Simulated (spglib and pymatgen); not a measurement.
Simulated powder pattern, Co Kα, λ = 1.79026 Å (kinematic, ideal powder, no thermal factors, no anomalous dispersion; the 14 strongest lines at most, above 1 %, up to 2θ = 90°):

```json
[
 {"2θ (°)": "22.01", "I/Imax (%)": "11"},
 {"2θ (°)": "36.32", "I/Imax (%)": "27"},
 {"2θ (°)": "42.87", "I/Imax (%)": "100"},
 {"2θ (°)": "44.88", "I/Imax (%)": "11"},
 {"2θ (°)": "52.31", "I/Imax (%)": "20"},
 {"2θ (°)": "65.34", "I/Imax (%)": "9.0"},
 {"2θ (°)": "69.86", "I/Imax (%)": "33"},
 {"2θ (°)": "77.12", "I/Imax (%)": "44"},
 {"2θ (°)": "81.37", "I/Imax (%)": "1.6"},
 {"2θ (°)": "88.36", "I/Imax (%)": "3.8"}
]
```

To which candidate does the pattern belong?
A. Cs2NiO2, I4/mmm (No. 139), a = b = 4.4043 Å, c = 13.5829 Å, α = β = γ = 90.00°
B. Co(NiO2)2, Fd-3m, origin choice 1 (No. 227), a = b = c = 8.1234 Å, α = β = γ = 90.00°
C. NaCoO2, P6₃/mmc (No. 194), a = b = 2.8772 Å, c = 10.3899 Å, α = β = 90.00°, γ = 120.00°
D. NaCoO2, R-3m, hexagonal axes (No. 166), a = b = 2.8814 Å, c = 15.4400 Å, α = β = 90.00°, γ = 120.00°

B, Co(NiO2)2, Fd-3m, origin choice 1 (No. 227), a = b = c = 8.1234 Å, α = β = γ = 90.00°

Other candidates: NaCoO2, DFT-relaxed, Materials Project mp-18921; NaCoO2, DFT-relaxed, Materials Project mp-867515; Cs2NiO2, DFT-relaxed, Materials Project mp-755100.

Structure: Materials Project mp-754168, relaxed with DFT. Analysis: spglib and pymatgen, 0.01 Å.
